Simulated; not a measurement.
Related cells compared by their density of states at the Fermi level.

Cell A: a slab of Ti2AlC (P6₃/mmc) cut along (0001), 8 atoms, hexagonal cell of 3.07 Å (8.1 Å²), symmetry P3m1 within 0.02 Å, 11.4 Å thick under 16 Å of vacuum, in-plane vectors held at the crystal's; planes from bottom to top: (Al | Ti | C | Ti) × 2, its two faces unlike (dipole correction applied); all atoms within 0.5 Å of the crystal's sites, in a cell too small to show a reconstruction; the host is a cell whose start was taken from, or built on, an entry of a structure database, and that this text hasn't matched to a measured one; spin state with PBE: run without spin, k-point mesh 14×14×1.
```
CELL_PARAMETERS angstrom
      3.06572     0.00000     0.00000
      1.53286     2.65499     0.00000
      0.00000     0.00000    27.46613
ATOMIC_POSITIONS crystal
  Ti 0.33333 0.33333 0.70774
  Ti 0.66667 0.66667 0.62457
  Ti 0.66667 0.66667 0.45785
  Ti 0.33333 0.33333 0.37415
  Al 0.33333 0.33333 0.54150
  Al 0.66667 0.66667 0.29258
  C  0.00000 0.00000 0.66723
  C  0.00000 0.00000 0.41644
```

Cell B: a slab of Ti2AlC (P6₃/mmc) cut along (0001), 16 atoms, hexagonal cell of 3.07 Å (8.1 Å²), symmetry P3m1 within 0.02 Å, 25.2 Å thick under 16 Å of vacuum, in-plane vectors held at the crystal's; planes from bottom to top: (Al | Ti | C | Ti) × 4, its two faces unlike (dipole correction applied); all atoms within 0.5 Å of the crystal's sites, in a cell too small to show a reconstruction; the host is a cell whose start was taken from, or built on, an entry of a structure database, and that this text hasn't matched to a measured one; spin state with PBE: run without spin, k-point mesh 14×14×1.
```yaml
crystal:
  lattice:
    - [3.06572, 0.00000, 0.00000]
    - [1.53286, 2.65499, 0.00000]
    - [0.00000, 0.00000, 41.21432]
  atoms:
    - { symbol: Ti, position: [0.33333, 0.33333, 0.47199] }
    - { symbol: Ti, position: [0.66667, 0.66667, 0.41638] }
    - { symbol: Ti, position: [0.66667, 0.66667, 0.30510] }
    - { symbol: Ti, position: [0.33333, 0.33333, 0.24931] }
    - { symbol: Al, position: [0.33333, 0.33333, 0.36082] }
    - { symbol: Al, position: [0.66667, 0.66667, 0.19499] }
    - { symbol: C, position: [0.00000, 0.00000, 0.44419] }
    - { symbol: C, position: [0.00000, 0.00000, 0.27751] }
    - { symbol: Ti, position: [0.33333, 0.33333, 0.80537] }
    - { symbol: Ti, position: [0.66667, 0.66667, 0.74996] }
    - { symbol: Ti, position: [0.66667, 0.66667, 0.63887] }
    - { symbol: Ti, position: [0.33333, 0.33333, 0.58328] }
    - { symbol: Al, position: [0.33333, 0.33333, 0.69454] }
    - { symbol: Al, position: [0.66667, 0.66667, 0.52762] }
    - { symbol: C, position: [0.00000, 0.00000, 0.77838] }
    - { symbol: C, position: [0.00000, 0.00000, 0.61107] }
```

Cell C: a slab of Ti2AlC (P6₃/mmc) cut along (0001), 24 atoms, hexagonal cell of 3.07 Å (8.1 Å²), symmetry P3m1 within 0.02 Å, 38.9 Å thick under 16 Å of vacuum, in-plane vectors held at the crystal's; planes from bottom to top: (Al | Ti | C | Ti) × 6, its two faces unlike (dipole correction applied); all atoms within 0.5 Å of the crystal's sites, in a cell too small to show a reconstruction; the host is a cell whose start was taken from, or built on, an entry of a structure database, and that this text hasn't matched to a measured one; spin state with PBE: run without spin, k-point mesh 14×14×1.
```
CELL_PARAMETERS angstrom
      3.06572     0.00000     0.00000
      1.53286     2.65499     0.00000
      0.00000     0.00000    54.96251
ATOMIC_POSITIONS crystal
  Ti 0.33333 0.33333 0.35387
  Ti 0.66667 0.66667 0.31217
  Ti 0.66667 0.66667 0.22869
  Ti 0.33333 0.33333 0.18685
  Al 0.33333 0.33333 0.27050
  Al 0.66667 0.66667 0.14612
  C  0.00000 0.00000 0.33302
  C  0.00000 0.00000 0.20802
  Ti 0.33333 0.33333 0.60415
  Ti 0.66667 0.66667 0.56247
  Ti 0.66667 0.66667 0.47900
  Ti 0.33333 0.33333 0.43731
  Al 0.33333 0.33333 0.52073
  Al 0.66667 0.66667 0.39558
  C  0.00000 0.00000 0.58331
  C  0.00000 0.00000 0.45815
  Ti 0.33333 0.33333 0.85415
  Ti 0.66667 0.66667 0.81261
  Ti 0.66667 0.66667 0.72933
  Ti 0.33333 0.33333 0.68764
  Al 0.33333 0.33333 0.77108
  Al 0.66667 0.66667 0.64590
  C  0.00000 0.00000 0.83391
  C  0.00000 0.00000 0.70848
```

Cell D: a slab of Ti2AlC (P6₃/mmc) cut along (0001), 40 atoms, hexagonal cell of 3.07 Å (8.1 Å²), symmetry P3m1 within 0.02 Å, 66.4 Å thick under 16 Å of vacuum, in-plane vectors held at the crystal's; planes from bottom to top: (Al | Ti | C | Ti) × 10, its two faces unlike (dipole correction applied); all atoms within 0.5 Å of the crystal's sites, in a cell too small to show a reconstruction; the host is a cell whose start was taken from, or built on, an entry of a structure database, and that this text hasn't matched to a measured one; spin state with PBE: run without spin, k-point mesh 14×14×1.
```xyz
40
Lattice="3.0657 0.0000 0.0000 1.5329 2.6550 0.0000 0.0000 0.0000 82.4589" Properties=species:S:1:pos:R:3 pbc="T T T"
Ti     1.5329     0.8850    19.4460
Ti     3.0657     1.7700    17.1542
Ti     3.0657     1.7700    12.5663
Ti     1.5329     0.8850    10.2667
Al     1.5329     0.8850    14.8642
Al     3.0657     1.7700     8.0281
C      0.0000     0.0000    18.3002
C      0.0000     0.0000    11.4299
Ti     1.5329     0.8850    33.1986
Ti     3.0657     1.7700    30.9075
Ti     3.0657     1.7700    26.3216
Ti     1.5329     0.8850    24.0303
Al     1.5329     0.8850    28.6145
Al     3.0657     1.7700    21.7380
C      0.0000     0.0000    32.0531
C      0.0000     0.0000    25.1760
Ti     1.5329     0.8850    46.9536
Ti     3.0657     1.7700    44.6625
Ti     3.0657     1.7700    40.0761
Ti     1.5329     0.8850    37.7850
Al     1.5329     0.8850    42.3693
Al     3.0657     1.7700    35.4918
C      0.0000     0.0000    45.8080
C      0.0000     0.0000    38.9305
Ti     1.5329     0.8850    60.7093
Ti     3.0657     1.7700    58.4181
Ti     3.0657     1.7700    53.8313
Ti     1.5329     0.8850    51.5401
Al     1.5329     0.8850    56.1247
Al     3.0657     1.7700    49.2468
C      0.0000     0.0000    59.5637
C      0.0000     0.0000    52.6857
Ti     1.5329     0.8850    74.4468
Ti     3.0657     1.7700    72.1636
Ti     3.0657     1.7700    67.5878
Ti     1.5329     0.8850    65.2969
Al     1.5329     0.8850    69.8824
Al     3.0657     1.7700    63.0029
C      0.0000     0.0000    73.3342
C      0.0000     0.0000    66.4422
```

Plane-wave PAW calculations with the program, its default PAW set, cutoff 500 eV. The structures are at rest with PBE, within the held lattices; other levels are single points on them. Neutral cells; Fermi-Dirac smearing of at most 0.10 eV in the solids, energies taken to zero width. The lattices are those relaxed with PBE, so at other levels the solids can be strained. Larger cells are relaxed from a start prepared with the learned potential CHGNet, on a coarser mesh till forces fall under 0.03 eV/Å, which some starts already meet. The structures are the rest points that the relaxations reached, not proven lowest. Values are for these cell sizes. A dispersion term ran beside these levels; it doesn't touch the electrons. Both spins, broadened by a Gaussian of 0.2 eV on the run's mesh.

### Question
Predict the density of states at the Fermi level (states/eV per atom) of each cell with r2SCAN.

### Answer
```csv
cell,r2SCAN
A,0.57
B,0.45
C,0.41
D,0.38
```

With r2SCAN the value is lowest for D and highest for A.
